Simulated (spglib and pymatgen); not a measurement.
PrAsPd in P6₃/mmc

Space group P6₃/mmc (No. 194); a = 4.376 Å, b = 4.376 Å, c = 7.914 Å, α = 90.00°, β = 90.00°, γ = 120.00°

```
atom  site  symmetry       x       y       z
----  ----  --------  ------  ------  ------
Pr      2a      -3m.  0.0000  0.0000  0.0000
As      2d      -6m2  0.6667  0.3333  0.2500
Pd      2c      -6m2  0.3333  0.6667  0.2500
```

In the conventional cell, repeated periodically, the Pd atom at (0.3333, 0.6667, 0.2500) of the first cell is removed; no atom relaxes.

**Question.** What space group results, and how do the sites split?

**Answer.** Hexagonal, point group -6m2 (order 12, from 24), Pearson symbol hP5. (No energy is implied.) Sites in one of the equivalent settings:

Space group P-6m2 (No. 187); a = b = 4.376 Å, c = 7.914 Å, α = β = 90.00°, γ = 120.00°

```
atom  site  symmetry       x       y       z
----  ----  --------  ------  ------  ------
Pr      2g       3m.  0.0000  0.0000  0.2500
As      1e      -6m2  0.6667  0.3333  0.0000
As      1d      -6m2  0.3333  0.6667  0.5000
Pd      1f      -6m2  0.6667  0.3333  0.5000
```

Structure: Materials Project mp-1207199, relaxed with DFT. By spglib and pymatgen, symprec 0.01 Å.
